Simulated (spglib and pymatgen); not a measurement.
**SmTlTe2 structure problem**

```cif
data_Sm3Te6Tl3
_chemical_formula_sum 'Sm3 Tl3 Te6'
_space_group_name_H-M_alt 'R-3m :H'
_space_group_IT_number 166
_space_group_name_Hall '-R 3 2"'
_cell_length_a 4.52886
_cell_length_b 4.52886
_cell_length_c 24.38326
_cell_angle_alpha 90.000
_cell_angle_beta 90.000
_cell_angle_gamma 120.000
loop_
_atom_site_label
_atom_site_type_symbol
_atom_site_symmetry_multiplicity
_atom_site_Wyckoff_symbol
_atom_site_fract_x
_atom_site_fract_y
_atom_site_fract_z
_atom_site_occupancy
Sm1 Sm 3 a 0.00000 0.00000 0.00000 1
Tl1 Tl 3 b 0.00000 0.00000 0.50000 1
Te1 Te 6 c 0.00000 0.00000 0.26071 1
```

Q: List the strongest reflections for Cu Kα radiation (λ = 1.54184 Å).

A: Simulated powder pattern, Cu Kα, λ = 1.54184 Å (kinematic, ideal powder, no thermal factors, no anomalous dispersion; the 30 strongest lines at most, above 1 %, up to 2θ = 90°):

```
2θ (°)  d (Å)  I/Imax (%)                      hkl
------  -----  ----------  -----------------------
21.87   4.064         2.3                   (0006)
22.97   3.872         2.0               (1 0 -1 1)
23.83   3.734         4.2               (0 1 -1 2)
27.03   3.298         100               (1 0 -1 4)
29.22   3.056         4.2               (0 1 -1 5)
33.06   2.709         2.1                   (0009)
37.37   2.407          39               (0 1 -1 8)
39.81   2.264          37               (1 1 -2 0)
43.71   2.071         2.1              (1 0 -1 10)
44.59   2.032         6.8               (0 0 0 12)
45.88   1.978         2.3               (1 1 -2 6)
48.78   1.867          20               (0 2 -2 4)
52.68   1.737         3.5               (1 1 -2 9)
54.21   1.692         2.5              (1 0 -1 13)
55.74   1.649          12               (2 0 -2 8)
57.94   1.592         1.6              (0 1 -1 14)
61.29   1.512          16              (1 1 -2 12)
64.71   1.440          17               (2 1 -3 4)
65.74   1.420         5.2              (1 0 -1 16)
69.33   1.355         1.2              (0 2 -2 13)
69.82   1.347         1.5              (0 1 -1 17)
70.66   1.333          12               (1 2 -3 8)
72.27   1.307         6.4               (3 0 -3 0)
79.68   1.203         3.1              (0 2 -2 16)
82.93   1.164         2.1              (0 1 -1 20)
83.04   1.163         1.5              (2 1 -3 13)
83.08   1.162         1.9              (1 1 -2 18)
85.83   1.132         4.2               (2 2 -4 0)
86.14   1.129         1.1              (1 2 -3 14)
89.04   1.099         6.0  (3 0 -3 12)+(0 3 -3 12)
```

The structure is the DFT-relaxed one (GGA, GGA+U or r2SCAN) of Materials Project entry mp-999132. Worked out with spglib and pymatgen to 0.01 Å.
